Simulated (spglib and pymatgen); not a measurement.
Ce₃NiGe₂: orthorhombic, a = 11.8020 Å, b = 4.1920 Å, c = 11.3949 Å, α = 90.00°, β = 90.00°, γ = 90.00°.

Q: Give the spacings of the planes (3 0 -2) and (-1 2 2) and the angle between them.

A: d(3 0 -2) = 3.237 Å, d(-1 2 2) = 1.940 Å, angle between normals 109.2°; both lie in the zone [2 -2 3].

Q: Give the spacings of the planes (103) and (1 3 -2) and the angle between them.

A: d(103) = 3.616 Å, d(1 3 -2) = 1.348 Å, angle between normals 101.0°; both lie in the zone [-9 5 3].

Q: Give the spacings of the planes (-1 -1 3) and (0 -1 1) and the angle between them.

A: d(-1 -1 3) = 2.738 Å, d(0 -1 1) = 3.934 Å, angle between normals 30.5°; both lie in the zone [211].

Coordinates from mp-1191014 of the Materials Project (computed, not measured). Worked out with spglib and pymatgen to 0.01 Å.
